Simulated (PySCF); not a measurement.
Gas-phase reaction: 2 GeO + O₂ ⇌ 2 GeO₂

Method: PySCF energies plus ideal-gas RRHO corrections (1 bar). † marks an energy on the PBE0/def2-TZVP geometry and frequencies; other levels use their own. MP2 freezes the core. Open shells (unrestricted): O₂ (multiplicity 3); the rest are closed-shell singlets. B3LYP is the form with VWN-RPA correlation. Ge: all electrons, no relativistic terms. GeO₂: computed as isolated molecules; such fragments, hydroxides, amides, oligomers or adducts are transient or little studied in the gas. MP2 isn't extrapolated to the basis-set limit.

```
level               ΔH°(298 K), kJ
------------------  --------------
B3LYP/def2-TZVP†               -59
HF/def2-TZVP†                   56
MP2/def2-TZVPP†                  …
PBE/def2-SVP                     …
PBE/def2-TZVP†                -104
PBE0/def2-QZVP†                  …
LDA/def2-TZVP†                   …
ωB97M-V/def2-TZVP†             -63
```

Problem. Complete the blanks.

Solution. 
- MP2/def2-TZVPP†, ΔH°(298 K), kJ: -166
- PBE/def2-SVP, ΔH°(298 K), kJ: -54
- PBE0/def2-QZVP†, ΔH°(298 K), kJ: -77
- LDA/def2-TZVP†, ΔH°(298 K), kJ: -152
